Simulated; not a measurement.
C2H3AlF, SMILES `C=[CH][Al-][F]` (lower singlet; C–C–Al–F torsion 180°) (charge -1, multiplicity 1). This singlet lies 1.13 eV below the relaxed triplet at the level B3LYP/aug-cc-pVTZ // PBE0-D3(BJ)/def2-TZVPD.

Z-matrix (Å, degrees):
```
C
C 1 1.3367
H 2 1.0936 1 120.49
H 2 1.0940 3 114.83 1 -180.00
H 1 1.0988 2 115.55 3 180.00
Al 1 2.0557 5 123.09 2 179.98
F 6 1.7318 1 99.04 5 -0.13
```
Charge -1, spin multiplicity 1.

The restricted HF start is unstable towards unrestricted orbitals.

Question: Give the natural occupations of the active orbitals, the CASSCF energy and the corrected energy for frozen-core fic-MRCISD+Q@CASSCF(6e,6o)/aug-cc-pVTZ // PBE0-D3(BJ)/def2-TZVPD run with an electronic-structure code.

Answer: 
The natural occupations is 1.98, 1.93, 1.89, 0.11, 0.06, 0.02 and the CASSCF energy is -419.0248 Ha. The corrected energy is -419.6588 Ha and the weight of the reference is 0.878.
